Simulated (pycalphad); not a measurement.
Computed with pycalphad from the COST 507 light-alloy database (1999), at 1 atm. The data set is of 1999 and partly superseded. Amounts are mole fractions of atoms.

### Question
Give the equilibrium state of Al-0.58Cu-14.67Li (at.%) at 407 °C.

### Answer
fcc, fraction 0.808, with 0.05 Cu, 8.0 Li at.%; ALLI, fraction 0.143, with no Cu, 46.5 Li at.%; ALCULI_T2, fraction 0.049, with 11.0 Cu, 32.0 Li at.%.

### Question
Give the equilibrium state of Al-0.58Cu-14.67Li (at.%) at 587 °C.

### Answer
```
T = 860.00 K, P = 101325 Pa, N = 1 mol of atoms
G = -39211 J/mol, H = 13622 J/mol, S = 61.43 J/(mol K)  (SER reference)
chemical potentials (J/mol): Al -34748, Cu -96528, Li -62733
phase             fraction      x(Al)      x(Cu)      x(Li)
FCC_A1              0.8580     0.8633     0.0016     0.1351
LIQUID              0.1420     0.7521     0.0311     0.2169
```

Database names, with the compositions (at.%) that they take in these runs: ALCULI_T2: Al 57 Li 32 Cu 11; ALLI: Al 53 Li 46. FCC_A1 is fcc. An entry "none" or "no" means that the model of the phase leaves that element out.
